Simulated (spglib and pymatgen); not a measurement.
**Rb3LuF6: a form to analyse**

```
Rb3LuF6
1.0
    0.00000     4.70779     4.70779
    4.70779     0.00000     4.70779
    4.70779     4.70779     0.00000
Rb Lu F
3 1 6
Cartesian
  2.35390   2.35390   2.35390
  7.06169   7.06169   7.06169
  4.70779   4.70779   4.70779
  0.00000   0.00000   0.00000
  2.09035   4.70779   4.70779
  7.32523   4.70779   4.70779
  4.70779   2.09035   4.70779
  4.70779   7.32523   4.70779
  4.70779   4.70779   2.09035
  4.70779   4.70779   7.32523
```

Question: Compute the reciprocal basis b1, b2, b3 (a_i·b_j = 2π δ_ij).

Answer: rows in 1/Å:
```
-0.6673   0.6673   0.6673
 0.6673  -0.6673   0.6673
 0.6673   0.6673  -0.6673
```

Zone volume 1.189 Å⁻³.

Question: Reduce the Γ-centred 8×8×8 Monkhorst–Pack mesh by symmetry and time reversal: how many points are left?

Answer: 29 of 512.

Question: Which high-symmetry points and path would a band plot use?

Answer: This is not unique; one that fits is the path of Hinuma et al. (seekpath, lattice type cF2): Γ–X, X–U, K–Γ, Γ–L, L–W, W–X.

```json
[
 {"point": "Γ", "k1": "0.0000", "k2": "0.0000", "k3": "0.0000"},
 {"point": "X", "k1": "0.5000", "k2": "0.0000", "k3": "0.5000"},
 {"point": "U", "k1": "0.6250", "k2": "0.2500", "k3": "0.6250"},
 {"point": "K", "k1": "0.3750", "k2": "0.3750", "k3": "0.7500"},
 {"point": "L", "k1": "0.5000", "k2": "0.5000", "k3": "0.5000"},
 {"point": "W", "k1": "0.5000", "k2": "0.2500", "k3": "0.7500"}
]
```

Coordinates from mp-1206967 of the Materials Project (computed, not measured). By spglib and pymatgen, symprec 0.01 Å.
